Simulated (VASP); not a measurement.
# A VASP study of InTe2Pb (revPBE + dDsC): structure first, properties next, part 4 of 5

What structure does InTe2Pb take at this level, and what are its properties? The cell is invented: it takes the structure of a Materials Project entry for InSnTe2 (space group 166 there), with some of its atoms replaced by other elements, volume scaled by an estimate. It may not be a known or stable phase. The atoms of the start are displaced at random from the sites of a R-3m cell.

VASP 6.6.1; revPBE with dDsC; plane waves and PAW (Pb_d, Te, In_d); invented cell.

Still holding for the runs below: This run has no spin polarisation. Its electron count is odd, so without a moment it is a metal by construction.

So far. Step 3 (Relaxing cell and atoms (revPBE + dDsC)): It ends with a largest force of 0.009 eV/Å and a pressure of -0.01 GPa. Step 4 (Density, ELF and potential (revPBE + dDsC)): The pressure is 0.00 GPa and the largest force 0.007 eV/Å.

### Step 5. Bands along the symmetry lines (revPBE + dDsC)

Levels along the symmetry lines show where the bands peak and cross; KPOINTS_OPT computes them in the converged potential.

INCAR reads:

```
SYSTEM = InTe2Pb
PREC = Accurate
ENCUT = 400
EDIFF = 1E-06
NELM = 100
ISMEAR = 0
SIGMA = 0.05
LREAL = .FALSE.
ALGO = Normal
GGA = RE
IVDW = 4
NBANDS = 33
LORBIT = 11
LWAVE = .FALSE.
LCHARG = .FALSE.
KPAR = 2
```

POSCAR reads:

```
InTe2Pb
1.0
    3.8231721500     -2.2111303400      0.0000000000
    3.8231721500      2.2111303400      0.0000000000
   -2.6061319600      0.0000000000      7.4423285400
Pb Te In
1 2 1
Direct
    0.5000000000      0.5000000000      0.5000000000
    0.2551974620      0.2551974620      0.7613455080
    0.7448025380      0.7448025380      0.2386544920
    0.0000000000      0.0000000000      0.0000000000
```

KPOINTS reads:

```
Automatic mesh
0
Gamma
6 6 3
0 0 0
```

KPOINTS_OPT reads:

```
Line mode
16
Line-mode
Reciprocal
  0.00000000   0.00000000   0.00000000 GAMMA
 -0.50000000  -0.50000000   0.00000000 Y

 -0.50000000  -0.50000000   0.00000000 Y
 -0.52863213  -0.52863213   0.17868387 F

 -0.52863213  -0.52863213   0.17868387 F
 -0.50000000  -0.50000000   0.50000000 L

 -0.50000000  -0.50000000   0.50000000 L
 -0.68620910  -0.31379090   0.50000000 I

 -0.31379090   0.31379090   0.50000000 I1
  0.00000000   0.00000000   0.50000000 Z

  0.00000000   0.00000000   0.50000000 Z
 -0.47136787  -0.47136787   0.82131613 F1

 -0.50000000  -0.50000000   0.00000000 Y
 -0.65612385  -0.34387615   0.00000000 X1

 -0.34387615   0.34387615   0.00000000 X
  0.00000000   0.00000000   0.00000000 GAMMA

  0.00000000   0.00000000   0.00000000 GAMMA
 -0.50000000   0.00000000   0.00000000 N

 -0.50000000   0.00000000   0.50000000 M
  0.00000000   0.00000000   0.00000000 GAMMA
```

Potentials, in the order of the species: Pb_d, Te and In_d (PBE family, release 64).

Run with:

```
$ mpirun -np 2 vasp_std
```

Numbers of over 12 decimals in the logs are rounded to 6 here.

The log of the run:

```text
[... set-up lines as in an earlier step ...]
 entering main loop
       N       E                     dE             d eps       ncg     rms          rms(c)
DAV:   1     0.334800318970E+03    0.33480E+03   -0.14146E+04  2244   0.987E+02
DAV:   2     0.208677188348E+02   -0.31393E+03   -0.30011E+03  2351   0.301E+02
DAV:   3    -0.110707885987E+02   -0.31939E+02   -0.31388E+02  2840   0.113E+02
DAV:   4    -0.124511521595E+02   -0.13804E+01   -0.13772E+01  2808   0.248E+01
DAV:   5    -0.125213712815E+02   -0.70219E-01   -0.70211E-01  3456   0.503E+00    0.596E+00
DAV:   6    -0.123667537440E+02    0.15462E+00   -0.27889E-01  3246   0.409E+00    0.373E+00
DAV:   7    -0.123734084622E+02   -0.66547E-02   -0.17412E-01  3255   0.193E+00    0.839E-01
DAV:   8    -0.123721482003E+02    0.12603E-02   -0.26931E-02  2829   0.124E+00    0.369E-01
DAV:   9    -0.123727841705E+02   -0.63597E-03   -0.21132E-03  3039   0.380E-01    0.696E-02
DAV:  10    -0.123728285510E+02   -0.44380E-04   -0.46436E-04  2837   0.170E-01    0.247E-02
DAV:  11    -0.123728593287E+02   -0.30778E-04   -0.64399E-05  3176   0.400E-02    0.268E-02
DAV:  12    -0.123728691575E+02   -0.98287E-05   -0.14665E-05  2316   0.193E-02    0.102E-02
DAV:  13    -0.123728726542E+02   -0.34967E-05   -0.12296E-05  2534   0.231E-02    0.168E-03
DAV:  14    -0.123728729432E+02   -0.28902E-06   -0.72516E-07  2046   0.428E-03
 augmentation electrons   40.089314
 total        electrons   40.089314
 augmentation electrons   6276.52137028491
 total        electrons   6276.52137028491
 augmentation electrons   11.297378
 soft         electrons   28.791936
 total        electrons   40.089314
 translations:           2           2           1
   1 F= -.14390932E+02 E0= -.14389056E+02  d E =-.375253E-02
 Start KPOINTS_OPT (optional k-point list driver)
k-point batch [1-34\160]
       N       E                     dE             ncg
DAV:   1     0.608076168217E+04   -0.18789E+05     2244
DAV:   2    -0.438554342338E+04   -0.10466E+05     2324
DAV:   3    -0.547149938582E+04   -0.10860E+04     2796
DAV:   4    -0.551887691298E+04   -0.47378E+02     2837
DAV:   5    -0.552145451241E+04   -0.25776E+01     3408
DAV:   6    -0.552149088326E+04   -0.36371E-01     2992
DAV:   7    -0.552149224319E+04   -0.13599E-02     3408
DAV:   8    -0.552149226720E+04   -0.24015E-04     3128
DAV:   9    -0.552149226774E+04   -0.54131E-06     1888
[...]
k-point batch [137-160\160]
       N       E                     dE             ncg
DAV:   1     0.539467017556E+04   -0.93439E+04     1585
DAV:   2    -0.202779136264E+04   -0.74225E+04     1641
DAV:   3    -0.278533519221E+04   -0.75754E+03     1966
DAV:   4    -0.281829774827E+04   -0.32963E+02     2015
DAV:   5    -0.281998524381E+04   -0.16875E+01     2408
DAV:   6    -0.282000951525E+04   -0.24271E-01     2023
DAV:   7    -0.282001043437E+04   -0.91912E-03     2432
DAV:   8    -0.282001045004E+04   -0.15669E-04     2120
DAV:   9    -0.282001045041E+04   -0.36965E-06     1384
```

Wall time 3.8 min (2 MPI ranks of AMD EPYC 7R43, shared host); peak memory 0.56 GiB; 7.6 min of CPU time.

OUTCAR, selected parts (step 5):

```text
   k-points           NKPTS =     34   k-points in BZ     NKDIM =     34   number of bands    NBANDS=     33

   NELECT =      39.0000    total number of electrons

 E-fermi :   6.5450

 k-point     1 :       0.0000    0.0000    0.0000
  band No.  band energies     occupation
    ...
     15       4.6665      2.00000
     16       4.9475      2.00000
     17       5.0198      2.00000
     18       5.3307      2.00000
     19       5.3332      2.00000
     20       7.5642      0.00000
     21       7.7349      0.00000
     22       8.0852      0.00000
     23       8.1062      0.00000
     24      11.0663      0.00000
    ...

  Edisp (eV):   -2.01806

  Total       0.02599    -0.00669    -0.01035     0.00000     0.00000     0.00724
  in kB       0.33088    -0.08524    -0.13181     0.00000     0.00000     0.09217
  external pressure =        0.04 kB  Pullay stress =        0.00 kB

 POSITION                                       TOTAL-FORCE (eV/Angst)
 -----------------------------------------------------------------------------------
      2.52011      0.00000      3.72116         0.000000      0.000000      0.000000
     -0.03284      0.00000      5.66618         0.005277      0.000000      0.005248
      5.07305      0.00000      1.77615        -0.005277      0.000000     -0.005248
      0.00000      0.00000      0.00000        -0.000000      0.000000      0.000000
 -----------------------------------------------------------------------------------
    total drift:                               -0.000000      0.000000      0.000000

  FREE ENERGIE OF THE ION-ELECTRON SYSTEM (eV)
  ---------------------------------------------------
  free  energy   TOTEN  =       -14.3909323897 eV

  energy  without entropy=      -14.3871798632  energy(sigma->0) =      -14.38905613

[... 10 parts as in an earlier step ...]

[... 7 further parts left out ...]
```

Spin-orbit coupling is off here; with elements this heavy it splits and shifts levels by tenths of an eV or more.

Numbers from this step:

```yaml
bands: 33
pressure: 0.003794 GPa
```

Electronic bands along the path, in eV, zero at the Fermi level; # counts the bands kept:

```csv
point,#4,#5,#6,#7,#8,#9,#10,#11
Γ,-1.60,-1.53,-1.21,-1.21,1.02,1.19,1.54,1.56
0.47 of the way,-2.32,-1.75,-1.54,-1.51,-0.20,2.47,2.54,2.73
Y,-3.27,-3.10,-1.41,-1.30,0.67,0.92,1.33,1.40
0.53 of the way,-3.22,-3.08,-1.62,-1.36,0.51,0.87,1.48,1.81
F,-3.11,-3.03,-2.02,-1.48,0.09,1.23,1.67,2.42
0.53 of the way,-2.95,-2.79,-2.44,-1.99,-0.83,2.26,2.48,3.43
L,-3.58,-2.45,-2.43,-2.01,-1.34,3.02,3.05,3.42
0.47 of the way,-3.66,-3.42,-3.24,-0.88,0.04,1.76,1.76,4.08
I,-4.05,-2.85,-2.81,-1.61,-0.69,2.28,2.61,3.64
jump to I1,-4.05,-2.85,-2.81,-1.61,-0.69,2.28,2.61,3.64
0.53 of the way,-2.92,-2.03,-2.03,-1.41,-0.41,2.51,2.73,3.42
Z,-1.48,-1.40,-1.33,-0.59,0.11,2.28,2.29,2.59
0.47 of the way,-2.52,-2.44,-1.70,-1.13,0.64,1.53,1.81,3.21
F1,-3.11,-3.03,-2.02,-1.48,0.09,1.23,1.67,2.42
jump to Y,-3.27,-3.10,-1.41,-1.30,0.67,0.92,1.33,1.40
0.47 of the way,-3.10,-2.70,-2.27,-1.85,-0.14,1.00,2.35,3.04
X1,-3.65,-3.36,-2.46,-1.73,-0.23,1.43,3.22,3.38
jump to X,-3.65,-3.36,-2.46,-1.73,-0.23,1.43,3.22,3.38
0.47 of the way,-3.66,-2.76,-1.20,-0.64,0.80,1.44,1.79,1.87
Γ,-1.60,-1.53,-1.21,-1.21,1.02,1.19,1.54,1.56
0.47 of the way,-2.03,-1.95,-1.91,-1.20,0.14,1.75,2.59,2.87
N,-3.54,-2.43,-2.40,-2.04,-1.35,3.01,3.08,3.45
jump to M,-3.32,-3.07,-1.38,-1.28,0.70,0.96,1.35,1.43
0.47 of the way,-2.47,-2.00,-1.58,-1.44,-0.06,2.27,2.34,2.47
Γ,-1.60,-1.53,-1.21,-1.21,1.02,1.19,1.54,1.56
```

Of the projections kept (Pb, Te, In), the largest for each band there; the rest of the weight can lie on other orbitals:

```csv
point,#4,#5,#6,#7,#8,#9,#10,#11
Γ,Te 0.83,Te 0.84,Te 0.94,Te 0.94,Te 0.42,Te 0.46,Pb 0.60,Pb 0.59
Y,Te 0.72,Te 0.73,Te 0.93,Te 0.93,Pb 0.38,Te 0.45,Pb 0.51,Pb 0.56
F,Te 0.69,Te 0.73,Te 0.82,Te 0.89,Te 0.38,Te 0.51,Pb 0.52,Pb 0.34
L,Te 0.63,Te 0.74,Te 0.80,Te 0.65,In 0.43,Te 0.61,Pb 0.59,Te 0.64
I,Te 0.67,Te 0.73,Te 0.67,Te 0.70,Te 0.43,Te 0.42,Te 0.37,Te 0.54
I1,Te 0.67,Te 0.73,Te 0.67,Te 0.70,Te 0.43,Te 0.42,Te 0.37,Te 0.54
```

There is no gap at this level.

### Step 6. Total and projected DOS (revPBE + dDsC)

Here the states are counted by energy and projected on the atoms. The mesh is finer than in the run before.

Changes to INCAR since step 5:

```diff
@@ -5,3 +5,3 @@
 NELM = 100
-ISMEAR = 0
+ISMEAR = -5
 SIGMA = 0.05
@@ -16 +16,2 @@
 KPAR = 2
+NEDOS = 2001
```

POSCAR is that of step 5.

KPOINTS reads:

```
Automatic mesh
0
Gamma
9 9 5
0 0 0
```

Run with:

```
$ mpirun -np 2 vasp_std
```

The log of the run:

```text
[... set-up lines as in an earlier step ...]
 entering main loop
       N       E                     dE             d eps       ncg     rms          rms(c)
DAV:   1     0.331976500733E+03    0.33198E+03   -0.14187E+04  7598   0.989E+02
DAV:   2     0.199933323085E+02   -0.31198E+03   -0.29877E+03  7919   0.299E+02
DAV:   3    -0.111094368524E+02   -0.31103E+02   -0.30585E+02  9500   0.111E+02
DAV:   4    -0.124513908529E+02   -0.13420E+01   -0.13387E+01  9502   0.245E+01
DAV:   5    -0.125188325559E+02   -0.67442E-01   -0.67397E-01 11554   0.496E+00    0.582E+00
DAV:   6    -0.123653930269E+02    0.15344E+00   -0.28023E-01 11000   0.408E+00    0.366E+00
DAV:   7    -0.123726410803E+02   -0.72481E-02   -0.17420E-01 10953   0.193E+00    0.859E-01
DAV:   8    -0.123710914542E+02    0.15496E-02   -0.26317E-02  9646   0.123E+00    0.360E-01
DAV:   9    -0.123717855813E+02   -0.69413E-03   -0.20203E-03 10290   0.371E-01    0.672E-02
DAV:  10    -0.123717581498E+02    0.27432E-04   -0.43534E-04  9717   0.165E-01    0.265E-02
DAV:  11    -0.123717863647E+02   -0.28215E-04   -0.60302E-05 10603   0.395E-02    0.282E-02
DAV:  12    -0.123718042272E+02   -0.17863E-04   -0.13374E-05  8010   0.183E-02    0.108E-02
DAV:  13    -0.123717964752E+02    0.77521E-05   -0.12607E-05  8810   0.232E-02    0.208E-03
DAV:  14    -0.123717966795E+02   -0.20430E-06   -0.74492E-07  6754   0.408E-03
 augmentation electrons   40.090478
 total        electrons   40.090478
 augmentation electrons   6276.52137028491
 total        electrons   6276.52137028491
 augmentation electrons   11.299903
 soft         electrons   28.790575
 total        electrons   40.090478
 translations:           2           2           1
   1 F= -.14389802E+02 E0= -.14389802E+02  d E =0.000000E+00
 -----------------------------------------------------------------------------
|                                                                             |
|           W    W    AA    RRRRR   N    N  II  N    N   GGGG   !!!           |
|           W    W   A  A   R    R  NN   N  II  NN   N  G    G  !!!           |
|           W    W  A    A  R    R  N N  N  II  N N  N  G       !!!           |
|           W WW W  AAAAAA  RRRRR   N  N N  II  N  N N  G  GGG   !            |
|           WW  WW  A    A  R   R   N   NN  II  N   NN  G    G                |
|           W    W  A    A  R    R  N    N  II  N    N   GGGG   !!!           |
|                                                                             |
|     Tetrahedron method does not include variations of the Fermi             |
|     occupations, so forces and stress will be inaccurate. We suggest        |
|     using a different smearing scheme ISMEAR = 1 or 2 for metals in         |
|     relaxations.                                                            |
|                                                                             |
 -----------------------------------------------------------------------------
```

Elapsed: 3.4 min, on 2 MPI ranks; peak memory 0.79 GiB.

From OUTCAR (step 6):

```text
   k-points           NKPTS =    115   k-points in BZ     NKDIM =    115   number of bands    NBANDS=     33

   NELECT =      39.0000    total number of electrons

 E-fermi :   6.5127

 k-point     1 :       0.0000    0.0000    0.0000
  band No.  band energies     occupation
    ...
     15       4.6648      2.00000
     16       4.9471      2.00000
     17       5.0180      2.00000
     18       5.3297      2.00000
     19       5.3328      2.00000
     20       7.5643     -0.00091
     21       7.7343      0.00000
     22       8.0847      0.00000
     23       8.1011      0.00000
     24      11.0676      0.00000
    ...

  Edisp (eV):   -2.01801

  Total      -0.04215    -0.12097     0.00982     0.00000     0.00000     0.04524
  in kB      -0.53669    -1.54027     0.12507     0.00000     0.00000     0.57605
  external pressure =       -0.65 kB  Pullay stress =        0.00 kB

 POSITION                                       TOTAL-FORCE (eV/Angst)
 -----------------------------------------------------------------------------------
      2.52011      0.00000      3.72116         0.000000      0.000000     -0.000000
     -0.03284      0.00000      5.66618        -0.021856      0.000000      0.047637
      5.07305      0.00000      1.77615         0.021856      0.000000     -0.047637
      0.00000      0.00000      0.00000        -0.000000      0.000000     -0.000000
 -----------------------------------------------------------------------------------
    total drift:                               -0.000000      0.000000      0.000000

  FREE ENERGIE OF THE ION-ELECTRON SYSTEM (eV)
  ---------------------------------------------------
  free  energy   TOTEN  =       -14.3898024851 eV

  energy  without entropy=      -14.3898024851  energy(sigma->0) =      -14.38980249

[... 7 parts as in an earlier step ...]

[... 10 further parts left out ...]
```

With tetrahedra the forces and stress of a metal are not exact derivatives of the energy.

Numbers from this step:

```yaml
irreducible_k_points: 115
fermi_energy: 6.513 eV
pressure: -0.06506 GPa
dos_at_the_fermi_level: 1.988 states/eV/cell
```

The density of states has structure finer than the step of the table below, so its rows give means over 1 eV, whole bins alone (the curve runs from -12.0 to 4.86 eV). Peaks (eV: height): total -10.7: 7.88, -8.5: 4.31, -8.1: 4.20, -1.8: 4.30; Te p -2.4: 1.28, -1.8: 1.63, 0.2: 0.577, 4.5: 0.603; Pb p -3.2: 0.22, 0.2: 0.190, 1.9: 0.876; In p -2.4: 0.161, 1.9: 0.416, 3.8: 0.336, 4.5: 0.521; In s -5.6: 1.11, 0.2: 0.453.

States under -12.0 eV and over 4.9 eV are left out. Density of states against energy, zero at the Fermi level; means over each step; values in states/eV/cell:

```csv
energy (eV),total,Te p,Pb p,In p,In s,Te s,Pb s
-11,3.15,0.00511,0.0186,0.0189,0.0227,1.94,0.0667
-10,0,0,0,0,0,0,0
-9,0.0342,0.00137,4.2e-6,4.5e-5,1.9e-4,0.00103,0.0201
-8,1.94,0.0802,6.1e-4,0.00513,0.0260,0.176,1.03
-7,0,0,0,0,0,0,0
-6,1.05,0.149,0.0130,8.2e-4,0.343,0.0287,0.0132
-5,1.08,0.174,0.0228,0.00968,0.267,0.0757,0.0268
-4,1.61,0.419,0.102,0.0766,0.0332,0.0141,0.0181
-3,3.11,0.966,0.192,0.140,0.0277,0.0185,0.0256
-2,3.56,1.31,0.151,0.126,0.0351,0.0221,0.0593
-1,1.78,0.682,0.0504,0.0407,0.0458,0.0115,0.0905
0,1.72,0.390,0.130,0.0348,0.299,0.0361,0.0346
1,0.345,0.0377,0.0477,0.0256,0.0210,0.0209,0.00316
2,3.22,0.276,0.681,0.304,0.0316,0.121,0.0115
3,2.33,0.344,0.406,0.143,0.0767,0.0446,0.0132
4,3.01,0.400,0.185,0.328,0.0385,0.0236,0.0151
```

The finer mesh and the other smearing move the Fermi level by -0.03 eV from the 6×6×3 run, a small shift, which tests the Fermi level alone. Of the states within 0.3 eV of the Fermi level, the largest shares in the PAW spheres are Te p 23 %, In s 17 % and Pb p 7 %. The rest lies in smaller channels or between the spheres.

(Part 4 of 5 ends here.)

[Lines on the potential files, build, host, timing and source positions are cut from VASP's logs without a mark.]

[Logs are printed without paths, hosts, clocks, repeated set-up lines and the standing remarks that a program may print on its own settings, such as how far it seeks lower states.]

[Hosts, paths, dates, database ids (printed as entryN), source tags and the programs' standing remarks are cut or masked in the printed files.]

[A measured line is paired with the nearest computed mode of its activity, which favours agreement.]

[In band tables of VASP the shares of atoms and orbitals are scaled to a sum of 1 inside the atoms' spheres.]
